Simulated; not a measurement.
A dielectric-response calculation of SnO (P4/nmm, 4 atoms in the cell) with the program.

Method of the run: PBEsol, default PAW files made with PBE (plane waves).

```yaml
crystal:
  lattice:
    - [3.78100, 0.00000, 0.00000]
    - [0.00000, 3.78100, 0.00000]
    - [0.00000, 0.00000, 4.81580]
  atoms:
    - { symbol: Sn, position: [0.50000, 0.00000, 0.76200] }
    - { symbol: Sn, position: [0.00000, 0.50000, 0.23800] }
    - { symbol: O, position: [0.50000, 0.50000, 0.00000] }
    - { symbol: O, position: [0.00000, 0.00000, 0.00000] }
```

Reference input (self-consistent single point, DFT, PBEsol, plane waves, default PAW files made with PBE): basis.ecutwfc = 420 eV; kpoints.mp_grid.grid = 7 7 5; hamiltonian.xc = pbesol; hamiltonian.pseudopotentials = {kind: paw} (the program's default PAW files); scf.occupations.method = fermi_dirac; scf.occupations.width = 0.02 eV. This run's input differs from it in these lines:

Input for the program:
```diff
@@ -13,3 +13,3 @@
 kpoints:
-  mp_grid: { grid: [7, 7, 5] }
+  mp_grid: { grid: [6, 6, 4] }
 hamiltonian:
@@ -18,7 +18,4 @@
 scf:
-  occupations: { method: fermi_dirac, width: 0.02 }
-output:
-  forces: true
-  eigenvalues: true
-  stress: true
+  occupations: { method: fixed }
+dielectric: {}
```

Output, abridged:

```
SCF iter   1: F=—  HF=-13021.435379 eV  |F-HF|=—  |Δ(HF+E_count)|=         —  Δρ=1.34e-2  dr2=9.94e-2  ethr=1.77e-3  ⟨swp⟩=5.0  Hψ=5214  notcnv=0  defer=104
all-band conjugate gradients solve this SCF's bands
   [... lines left out ...]
WARN: the bands overlap at the fill by count (20 filled at each k-point of a channel) …
SCF 1 converged in 9 iterations: F = -13021.411113 eV  dr2 = 2.11e-11
WARN: response: filled and empty bands overlap between k-points by at least 0.059914 eV. The response is that of the bands as a fill by count takes them …
DFPT response loops at Γ: preconditioner auto → none (the input reference at scf.mixing.eps_inf says where Resta's filter doesn't serve); β = 0.50 …
── the response to a field inside a basis, on 10×10×8 k-points: an SCF that follows is theirs, and a resumed run solves both again ──
Crystal: 4 atoms, lattice volume = 68.846 Å³
Bands: 21, of which v1, the nominal top of the filled ones, is band 20 counted from 1 (19 counted from 0)
k-points: 60
   [... lines left out ...]
Free energy (F): -13021.411113 eV
Fermi energy:    10.157856 eV
   [... lines left out ...]
        -0.00000    0.00000   -2.97266
    site 3:
        -3.12425    0.00000    0.00000
         0.00000   -3.12425    0.00000
         0.00000    0.00000   -2.97266
  Z* charge neutrality: 2.753e-3 e pre-enforcement
  solved inside a basis spanned on kpoints, on 10×10×8 k-points transformed towards the longest dipole …
```

The run converged in 13 iterations.  The full log also holds: “WARN: iter 1: σ=0 fill of 20 bands saw a band overlap (occupied 10.2594 eV > unoccupied 10.1304 eV) — on an unconverged iterate often a transient of an (band_overlap_at_count)”.

Summary of the result:
- Free energy E − TS (on the zero of these files): -13021.4111 eV
- Fermi level (on the code's own zero): 10.16 eV
- ε∞ at this k-point mesh, which may be far from converged in small-gap cells (xx, yy, zz): 8.58, 8.58, 7.28
- Born charges at this mesh (mean of the diagonal, e): Sn 3.07, Sn 3.07, O -3.07, O -3.07

The starting cell has typed, rounded lattice constants, without a prior relaxation at this level. Its lattice was rescaled by up to half a per cent.

Cost on one core of a shared machine: roughly 90 s.
